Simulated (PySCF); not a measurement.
Gas-phase reaction: 4 AlHCl₂ → 2 AlH₂Cl + 3 Cl₂ + 2 Al

Computed with PySCF and rigid-rotor harmonic-oscillator thermochemistry at 1 bar. † marks an energy on the PBE0/def2-TZVP geometry and frequencies. MP2 freezes the core. Open shells (unrestricted): Al (multiplicity 2, electronic degeneracy 6); the rest are closed-shell singlets. Spin-orbit splitting is ignored; it lowers the true energy and changes the entropy of Al. AlHCl₂, AlH₂Cl: computed as isolated molecules; such fragments, hydroxides, amides, oligomers or adducts are transient or little studied in the gas. MP2 isn't extrapolated to the basis-set limit; its ΔH°(298 K) is 1982.1 kJ in def2-SVP and 1941.1 kJ in def2-TZVPP. The harmonic model lacks anharmonicity and excited electronic states, which grow with temperature; levels with a mode under 35 cm⁻¹ are left out.

ΔH° and ΔS° at 298 K: BLYP/def2-TZVP† 1728 kJ, 350 J/K; M06-2X/def2-TZVP† 1879 kJ, 350 J/K; MP2/def2-SVP† 1982 kJ, 350 J/K; PBE0/def2-QZVP† 1824 kJ, 350 J/K; PBE0/def2-SVP† 1907 kJ, 350 J/K.

### Question
With the heat capacities included, give log10 K (1 bar) at 500, 800, 1200, 1600, 2500 K from BLYP/def2-TZVP†, M06-2X/def2-TZVP†, MP2/def2-SVP†, PBE0/def2-QZVP†, PBE0/def2-SVP†.

### Answer
| T (K) | BLYP/def2-TZVP† | M06-2X/def2-TZVP† | MP2/def2-SVP† | PBE0/def2-QZVP† | PBE0/def2-SVP† |
|---|---|---|---|---|---|
| 500 | -162.3 | -178.0 | -188.8 | -172.3 | -181.0 |
| 800 | -94.6 | -104.5 | -111.2 | -100.9 | -106.3 |
| 1200 | -57.1 | -63.7 | -68.2 | -61.3 | -64.9 |
| 1600 | -38.4 | -43.4 | -46.7 | -41.6 | -44.3 |
| 2500 | -18.3 | -21.5 | -23.6 | -20.3 | -22.1 |
